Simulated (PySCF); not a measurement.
Br3Si (SMILES Br[Si](Br)Br), doublet, geometry from GFN2-xTB. Base run: DF-BLYP/STO-3G (PySCF).

Input for PySCF:
```python
from pyscf import gto, scf, dft

mol = gto.Mole()
mol.atom = '''
    Br    1.96687581   -0.71240256   -0.08688286
    Si   -0.00858318   -0.01614062    0.70816416
    Br   -1.60018890   -1.34245608   -0.14447715
    Br   -0.36325364    2.06131489   -0.05190566
'''
mol.basis = 'sto-3g'
mol.spin = 1
mol.verbose = 4
mol.build()

mf = dft.UKS(mol)
mf.xc = 'blyp'
mf = mf.density_fit(auxbasis='def2-universal-jkfit')
mf.kernel()
mf.analyze()
```

Variants of this job, named by their change:

```csv
change,basis functions,E (Eh),HOMO (eV),dipole (D),core-seconds (rough)
base,63,-7923.83419,-2.62,1.15,3
basis = LANL2DZ,32,-43.27336,-6.10,0.64,2
basis = pcseg-0,?,?,-5.86,?,9
basis = pc-1,?,?,?,0.61,10
basis = 6-31G*,114,-8011.18508,-5.85,0.62,10
basis = aug-cc-pVDZ,?,?,?,?,20
basis = pcseg-2,163,?,-5.86,0.61,30
basis = pc-2,163,-8012.34069,-5.85,0.61,20
basis = cc-pVTZ,163,-8012.28688,-5.82,0.53,20
basis = cc-pV(T+d)Z,168,-8012.28996,-5.82,0.52,20
basis = def2-TZVP,181,-8012.14769,-5.81,0.53,20
basis = def2-TZVPD,214,-8012.14943,-5.85,0.52,20
basis = aug-cc-pVTZ,227,-8012.28860,-5.85,0.53,30
```

### Question
Complete the blanks.

### Answer

- basis = pcseg-0, basis functions: 79
- basis = pcseg-0, E (Eh): -8002.52930
- basis = pcseg-0, dipole (D): 0.79
- basis = pc-1, basis functions: 99
- basis = pc-1, E (Eh): -8011.91104
- basis = pc-1, HOMO (eV): -5.79
- basis = aug-cc-pVDZ, basis functions: 135
- basis = aug-cc-pVDZ, E (Eh): -8012.05557
- basis = aug-cc-pVDZ, HOMO (eV): -5.89
- basis = aug-cc-pVDZ, dipole (D): 0.54
- basis = pcseg-2, E (Eh): -8012.31867

Totals compare only among sets that treat the same electrons; sets with core potentials leave the core out.

Open shells are given as the SCF converged; they aren't shown to be the lowest states, and a large step between rows can be another state.
